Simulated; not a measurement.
## V in Fd-3m

Space group Fd-3m, origin choice 1 (No. 227); a = 5.682 Å, b = 5.682 Å, c = 5.682 Å, α = 90.00°, β = 90.00°, γ = 90.00°

```
atom  site  symmetry       x       y       z
----  ----  --------  ------  ------  ------
V       8a      -43m  0.0000  0.0000  0.0000
```

In a 2×2×2 supercell of the conventional cell, repeated periodically, the V atom at (0.0000, 0.0000, 0.0000) of the first cell is replaced by Sc; no atom relaxes.

Q: Which space group has the crystal after this change?

A: Cubic, point group -43m (order 24, from 48), Pearson symbol cP64. (No energy is implied.) Sites in one of the equivalent settings:

Space group P-43m (No. 215); a = b = c = 11.364 Å, α = β = γ = 90.00°

```tsv
atom	site	symmetry	x	y	z
V	12i	..m	0.0000	0.2500	0.2500
V	12i	..m	0.2500	0.2500	0.5000
V	4e	.3m	0.1250	0.1250	0.1250
V	12i	..m	0.1250	0.1250	0.6250
V	12i	..m	0.1250	0.3750	0.3750
V	4e	.3m	0.6250	0.6250	0.6250
Sc	1a	-43m	0.0000	0.0000	0.0000
V	3d	-42.m	0.0000	0.0000	0.5000
V	3c	-42.m	0.0000	0.5000	0.5000
V	1b	-43m	0.5000	0.5000	0.5000
```

Cell and atoms are relaxed ones (r2SCAN, magnetic, in a state not proven the lowest, no dispersion term). These elements were put into this structure type; it need not be a real phase. By spglib and pymatgen, symprec 0.01 Å.
